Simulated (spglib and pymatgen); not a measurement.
Given:

```xyz
12
Lattice="3.5273 -5.5375 0.0000 3.5273 5.5375 0.0000 -3.2879 0.0000 3.8835" Properties=species:S:1:pos:R:3 pbc="T T T"
Gd     2.7053    -1.4635     0.9709
Gd     1.0614     1.4635     2.9126
Ta     2.7053     4.4271     0.9709
Ta     1.0614    -4.4271     2.9126
O      2.7700    -0.3480     3.0701
O      0.9967     0.3480     0.8133
O     -0.6473    -0.3480     2.7550
O      4.4140     0.3480     1.1284
O      4.0911     3.2235     0.6253
O     -0.3244    -3.2235     3.2582
O      1.3196     3.2235     1.3165
O      2.4471    -3.2235     2.5670
```

Question: Determine the space group and list the independent atoms.

Answer: Monoclinic, point group 2/m, Pearson symbol mS24; the primitive cell holds 12 atoms. Sites, in one of the equivalent choices of origin:

Space group C2/c (No. 15); a = 7.0546 Å, b = 11.0751 Å, c = 5.0884 Å, α = γ = 90.00°, β = 130.25°

```csv
atom,site,symmetry,x,y,z
Gd,4e,2,0.0000,0.6321,0.2500
Ta,4e,2,0.0000,0.1003,0.2500
O,8f,1,0.2389,0.0314,0.7094
O,8f,1,0.1550,0.2089,0.1610
```

The structure is the DFT-relaxed one (GGA, GGA+U or r2SCAN) of Materials Project entry mp-5575. (spglib and pymatgen; tolerance 0.01 Å.)
